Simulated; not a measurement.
Molecule: SiF (charge 0, doublet). 
Geometry from a B3LYP-D3(BJ)/def2-TZVP optimisation:
```xyz
2

Si     0.0000     0.0000    -0.6335
F      0.0000     0.0000     0.9854
```
Charge 0, spin multiplicity 2.

Q: Give the harmonic wavenumbers at B3LYP-D3(BJ)/def2-TZVP (finite differences of forces, unscaled).

A: 834 cm⁻¹. Zero-point energy 1.2 kcal/mol.

Q: From these and the geometry, give the ideal-gas thermochemistry at 298.15 K and 1 atm (rigid rotor, harmonic oscillator).

A: Point group C∞v, rotational symmetry number 1. Rotational constants 17.02, 17.02 GHz. S(trans) 37.47, S(rot) 13.71, S(vib) 0.18, S(elec, spin only) 1.38, S 52.7 cal/(mol K). H(298) - H(0) 2.12 kcal/mol; G - E(el) -12.4 kcal/mol.
